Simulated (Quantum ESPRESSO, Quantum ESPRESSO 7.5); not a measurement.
# Complex bands of TlMgBr3 (cubic perovskite type) under compression and tension

Wanted: energy, gap and decay constants of TlMgBr3 (cubic perovskite type) over a range of lattice constants.

Method: plane-wave DFT, PBE, GBRV ultrasoft pseudopotentials, in Quantum ESPRESSO 7.5.

The structure was built from a prototype and need not be the compound's stable phase.

### 1. The structure

The structure is cubic, space group Pm-3m (No. 221). Conventional cell: a = 5.064 Å, b = 5.064 Å, c = 5.064 Å, α = 90.00°, β = 90.00°, γ = 90.00°. Nearest to Tl lie 12 Br at 3.58 Å. Br has 2 Mg at 2.53 Å nearest. Nearest to Mg lie 6 Br at 2.53 Å. Farther neighbours and most contacts between anions are not listed.

### 2. Ground state, a = 5.064 Å

pwcond needs a cell whose third axis lies along the current and stands perpendicular to the other two.

a0.scf.in

```
&control
  prefix = 'a0.scf'
  outdir = './out'
  pseudo_dir = './pseudo'
  calculation = 'scf'
  tprnfor = .true.
/
&system
  ibrav = 0
  nat = 5
  ntyp = 3
  ecutwfc = 40
  ecutrho = 200
  occupations = 'fixed'
  nbnd = 26
/
&electrons
  conv_thr = 1e-09
  mixing_beta = 0.6
  electron_maxstep = 120
/
ATOMIC_SPECIES
  Tl  204.3800  tl_pbe_v1.2.uspp.F.UPF
  Br  79.9040  br_pbe_v1.4.uspp.F.UPF
  Mg  24.3050  mg_pbe_v1.4.uspp.F.UPF
CELL_PARAMETERS angstrom
  5.06400000000000 0.00000000000000 0.00000000000000
  0.00000000000000 5.06400000000000 0.00000000000000
  0.00000000000000 0.00000000000000 5.06400000000000
ATOMIC_POSITIONS crystal
  Tl  0.000000000000 0.000000000000 0.000000000000
  Br  0.500000000000 0.500000000000 0.000000000000
  Mg  0.500000000000 0.500000000000 0.500000000000
  Br  0.500000000000 0.000000000000 0.500000000000
  Br  0.000000000000 0.500000000000 0.500000000000
K_POINTS automatic
  6 6 6 0 0 0
```

The run is started by

```
OMP_NUM_THREADS=1 mpirun -n 4 pw.x -nk 4 -in a0.scf.in > a0.scf.out
```

The program printed:

```text
Program PWSCF v.7.5 starts
[citation notice left out]

     Parallel version (MPI & OpenMP), running on       4 processor cores
     Number of MPI processes:                 4
     Threads/MPI process:                     1

     MPI processes distributed on     1 nodes
[...]
Current dimensions of program PWSCF are:
     Max number of different atomic species (ntypx) = 10
     Max number of k-points (npk) =  40000
     Max angular momentum in pseudopotentials (lmaxx) =  4
     Message from routine setup:
     using ibrav=0 with symmetry is DISCOURAGED, use correct ibrav instead

     K-points division:     npool     =       4
     Subspace diagonalization in iterative solution of the eigenvalue problem:
     a serial algorithm will be used

     G-vector sticks info
     --------------------
     sticks:   dense  smooth     PW     G-vecs:    dense   smooth      PW
     Sum        1457    1177    349                41851    30047    4945

     Using Slab Decomposition

     bravais-lattice index     =            0
     lattice parameter (alat)  =       9.5696  a.u.
     unit-cell volume          =     876.3502 (a.u.)^3
     number of atoms/cell      =            5
     number of atomic types    =            3
     number of electrons       =        44.00
     number of Kohn-Sham states=           26
     kinetic-energy cutoff     =      40.0000  Ry
     charge density cutoff     =     200.0000  Ry
     scf convergence threshold =      1.0E-09
     mixing beta               =       0.6000
     number of iterations used =            8  plain     mixing
     Exchange-correlation=  SLA  PW   PBX  PBC
                           (   1   4   3   4   0   0   0)

     celldm(1)=   9.569573  celldm(2)=   0.000000  celldm(3)=   0.000000
     celldm(4)=   0.000000  celldm(5)=   0.000000  celldm(6)=   0.000000

     crystal axes: (cart. coord. in units of alat)
               a(1) = (   1.000000   0.000000   0.000000 )
               a(2) = (   0.000000   1.000000   0.000000 )
               a(3) = (   0.000000   0.000000   1.000000 )

     reciprocal axes: (cart. coord. in units 2 pi/alat)
               b(1) = (  1.000000  0.000000  0.000000 )
               b(2) = (  0.000000  1.000000  0.000000 )
               b(3) = (  0.000000  0.000000  1.000000 )

     PseudoPot. # 1 for Tl read from file:
     ./pseudo/tl_pbe_v1.2.uspp.F.UPF
     Pseudo is Ultrasoft + core correction, Zval = 13.0
     Generated by new atomic code, or converted to UPF format
     Using radial grid of  899 points,  6 beta functions with:
                l(1) =   0
                l(2) =   0
                l(3) =   1
                l(4) =   1
                l(5) =   2
                l(6) =   2
     Q(r) pseudized with  6 coefficients,  rinner =    1.100   1.100   1.100
                                                       1.100   1.100

     PseudoPot. # 2 for Br read from file:
     ./pseudo/br_pbe_v1.4.uspp.F.UPF
     Pseudo is Ultrasoft + core correction, Zval =  7.0
     Generated by new atomic code, or converted to UPF format
     Using radial grid of  879 points,  6 beta functions with:
                l(1) =   0
                l(2) =   0
                l(3) =   1
                l(4) =   1
                l(5) =   2
                l(6) =   2
     Q(r) pseudized with  8 coefficients,  rinner =    1.100   1.100   1.100
                                                       1.100   1.100

     PseudoPot. # 3 for Mg read from file:
     ./pseudo/mg_pbe_v1.4.uspp.F.UPF
     Pseudo is Ultrasoft, Zval = 10.0
     Generated by new atomic code, or converted to UPF format
     Using radial grid of  821 points,  7 beta functions with:
                l(1) =   0
                l(2) =   0
                l(3) =   0
                l(4) =   1
                l(5) =   1
                l(6) =   2
                l(7) =   2
     Q(r) pseudized with  8 coefficients,  rinner =    1.200   1.200   1.200
                                                       1.200   1.200

     atomic species   valence    mass     pseudopotential
     Tl               13.00   204.38000     Tl( 1.00)
     Br                7.00    79.90400     Br( 1.00)
     Mg               10.00    24.30500     Mg( 1.00)

     48 Sym. Ops., with inversion, found

   Cartesian axes

     site n.     atom                  positions (alat units)
         1        Tl     tau(   1) = (   0.0000000   0.0000000   0.0000000  )
         2        Br     tau(   2) = (   0.5000000   0.5000000   0.0000000  )
         3        Mg     tau(   3) = (   0.5000000   0.5000000   0.5000000  )
         4        Br     tau(   4) = (   0.5000000   0.0000000   0.5000000  )
         5        Br     tau(   5) = (   0.0000000   0.5000000   0.5000000  )

     number of k points=    20
                       cart. coord. in units 2pi/alat
        k(    1) = (   0.0000000   0.0000000   0.0000000), wk =   0.0092593
        k(    2) = (   0.0000000   0.0000000   0.1666667), wk =   0.0555556
        k(    3) = (   0.0000000   0.0000000   0.3333333), wk =   0.0555556
        k(    4) = (   0.0000000   0.0000000  -0.5000000), wk =   0.0277778
        k(    5) = (   0.0000000   0.1666667   0.1666667), wk =   0.1111111
        k(    6) = (   0.0000000   0.1666667   0.3333333), wk =   0.2222222
        k(    7) = (   0.0000000   0.1666667  -0.5000000), wk =   0.1111111
        k(    8) = (   0.0000000   0.3333333   0.3333333), wk =   0.1111111
        k(    9) = (   0.0000000   0.3333333  -0.5000000), wk =   0.1111111
        k(   10) = (   0.0000000  -0.5000000  -0.5000000), wk =   0.0277778
[...]
k(   20) = (  -0.5000000  -0.5000000  -0.5000000), wk =   0.0092593

     Dense  grid:    41851 G-vectors     FFT dimensions: (  45,  45,  45)

     Smooth grid:    30047 G-vectors     FFT dimensions: (  40,  40,  40)

     Estimated max dynamical RAM per process >      78.95 MB

     Estimated total dynamical RAM >     285.16 MB

     Check: negative core charge=   -0.000004

     Initial potential from superposition of free atoms

     starting charge      43.6948, renormalised to      44.0000

     negative rho (up, down):  5.258E-02 0.000E+00
     Starting wfcs are   26 randomized atomic wfcs

     total cpu time spent up to now is        1.1 secs

     per-process dynamical memory:    65.4 Mb

     Self-consistent Calculation

     iteration #  1     ecut=    40.00 Ry     beta= 0.60
     Davidson diagonalization with overlap
     ethr =  1.00E-02,  avg # of iterations =  2.8

     Threshold (ethr) on eigenvalues was too large:
     Diagonalizing with lowered threshold

     Davidson diagonalization with overlap
     ethr =  3.31E-04,  avg # of iterations =  3.9

     negative rho (up, down):  5.181E-02 0.000E+00

     total cpu time spent up to now is        2.8 secs

     total energy              =    -411.19886650 Ry
     estimated scf accuracy    <       0.13985796 Ry

     iteration #  2     ecut=    40.00 Ry     beta= 0.60
[...]
negative rho (up, down):  5.163E-02 0.000E+00

[...]
total energy              =    -411.23681597 Ry
     estimated scf accuracy    <       0.00922951 Ry

     iteration #  3     ecut=    40.00 Ry     beta= 0.60
[...]
negative rho (up, down):  5.157E-02 0.000E+00

[...]
total energy              =    -411.23782887 Ry
     estimated scf accuracy    <       0.00100889 Ry

     iteration #  4     ecut=    40.00 Ry     beta= 0.60
[...]
negative rho (up, down):  5.147E-02 0.000E+00

[...]
total energy              =    -411.23799866 Ry
     estimated scf accuracy    <       0.00008342 Ry

     iteration #  5     ecut=    40.00 Ry     beta= 0.60
[...]
negative rho (up, down):  5.141E-02 0.000E+00

[...]
total energy              =    -411.23800846 Ry
     estimated scf accuracy    <       0.00000885 Ry

     iteration #  6     ecut=    40.00 Ry     beta= 0.60
[...]
negative rho (up, down):  5.141E-02 0.000E+00

[...]
total energy              =    -411.23801323 Ry
     estimated scf accuracy    <       0.00000142 Ry

     iteration #  7     ecut=    40.00 Ry     beta= 0.60
[...]
negative rho (up, down):  5.141E-02 0.000E+00

[...]
total energy              =    -411.23801367 Ry
     estimated scf accuracy    <       0.00000006 Ry

     iteration #  8     ecut=    40.00 Ry     beta= 0.60
[...]
negative rho (up, down):  5.140E-02 0.000E+00

[...]
total energy              =    -411.23801366 Ry
     estimated scf accuracy    <       0.00000003 Ry

     iteration #  9     ecut=    40.00 Ry     beta= 0.60
[...]
negative rho (up, down):  5.140E-02 0.000E+00

[...]
total energy              =    -411.23801367 Ry
     estimated scf accuracy    <          1.3E-09 Ry

     iteration # 10     ecut=    40.00 Ry     beta= 0.60
[...]
negative rho (up, down):  5.140E-02 0.000E+00

[...]
End of self-consistent calculation

          k = 0.0000 0.0000 0.0000 (  3743 PWs)   bands (ev):

   -69.7542 -36.5275 -36.5275 -36.5275  -9.4705  -8.3656  -8.3656  -4.6782
    -4.6782  -4.6782  -4.6739  -4.6739   1.1630   1.1630   1.1630   1.2981
     3.9160   3.9160   3.9160   4.2109   4.2109   4.2109   8.2686  11.0856
    11.0856  11.0856

          k = 0.0000 0.0000 0.1667 (  3779 PWs)   bands (ev):

   -69.7542 -36.5275 -36.5275 -36.5275  -9.4095  -8.4329  -8.3612  -4.6822
    -4.6822  -4.6798  -4.6783  -4.6716   0.7910   1.2543   1.2543   1.7091
     3.7978   3.7978   3.8535   4.1033   4.1623   4.1623   8.7852  10.0347
    10.6778  10.6778

          k = 0.0000 0.0000 0.3333 (  3755 PWs)   bands (ev):

   -69.7542 -36.5276 -36.5275 -36.5275  -9.2507  -8.6048  -8.3524  -4.6912
    -4.6890  -4.6890  -4.6781  -4.6667   0.5725   1.4784   1.4784   1.8587
     3.4132   3.4132   3.7354   4.1943   4.1943   4.1964   8.7729   9.9354
    10.2041  10.2041

          k = 0.0000 0.0000-0.5000 (  3764 PWs)   bands (ev):

   -69.7542 -36.5276 -36.5275 -36.5275  -9.1233  -8.7390  -8.3480  -4.6969
    -4.6927  -4.6927  -4.6780  -4.6643   0.5251   1.6270   1.6270   1.8046
     3.1772   3.1772   3.6794   4.2272   4.2272   4.3965   8.2135  10.0122
    10.0122  10.7539

          k = 0.0000 0.1667 0.1667 (  3757 PWs)   bands (ev):

   -69.7542 -36.5275 -36.5275 -36.5275  -9.3507  -8.4565  -8.3959  -4.6869
    -4.6820  -4.6816  -4.6758  -4.6729   0.5760   1.3435   1.5973   1.6039
     3.4810   3.7767   3.9361   4.0244   4.1467   4.2229   9.1680   9.6140
    10.3582  10.4415

          k = 0.0000 0.1667 0.3333 (  3735 PWs)   bands (ev):

   -69.7542 -36.5276 -36.5275 -36.5275  -9.1970  -8.6030  -8.4021  -4.6917
    -4.6886  -4.6811  -4.6805  -4.6681   0.4395   1.2974   1.5621   2.0879
     3.1887   3.4619   3.9269   4.0036   4.1861   4.2572   8.8927   9.8954
    10.1172  10.1675

[...]
highest occupied, lowest unoccupied level (ev):     4.9549    8.2135

!    total energy              =    -411.23801367 Ry
     estimated scf accuracy    <          2.7E-10 Ry

     The total energy is the sum of the following terms:
     one-electron contribution =    -143.89249402 Ry
     hartree contribution      =      90.83013005 Ry
     xc contribution           =    -157.70393176 Ry
     ewald contribution        =    -200.47171794 Ry

     convergence has been achieved in  10 iterations

     negative rho (up, down):  5.140E-02 0.000E+00

     Forces acting on atoms (cartesian axes, Ry/au):

     atom    1 type  1   force =     0.00000000    0.00000000    0.00000000
     atom    2 type  2   force =     0.00000000    0.00000000    0.00000000
     atom    3 type  3   force =     0.00000000    0.00000000    0.00000000
     atom    4 type  2   force =     0.00000000    0.00000000    0.00000000
     atom    5 type  2   force =     0.00000000    0.00000000    0.00000000

     Total force =     0.000000     Total SCF correction =     0.000000

[...]
=------------------------------------------------------------------------------=
   JOB DONE.
=------------------------------------------------------------------------------=
```

Elapsed: 13 s, on 4 MPI ranks of Arm Neoverse V1, shared host; peak memory 0.44 GiB.

Numbers from this step:

| Quantity | Value |
| --- | --- |
| free energy | -5595.1782 eV |
| valence top, on the run's zero | 4.955 eV |
| conduction bottom, on the run's zero | 8.214 eV |
| gap by band count | 3.259 eV |

(Continued in part 2 of 4.)

[Logs are printed without paths, hosts, clocks, repeated set-up lines and the standing remarks that a program may print on its own settings, such as how far it seeks lower states.]

[Hosts, paths, dates, database ids (printed as entryN), source tags and the programs' standing remarks are cut or masked in the printed files.]

[Maps of the electrostatic potential energy from the unnamed code leave out the sawtooth potential of an applied field or a dipole correction, so their vacuum need not be flat; planar profiles and work functions include it.]
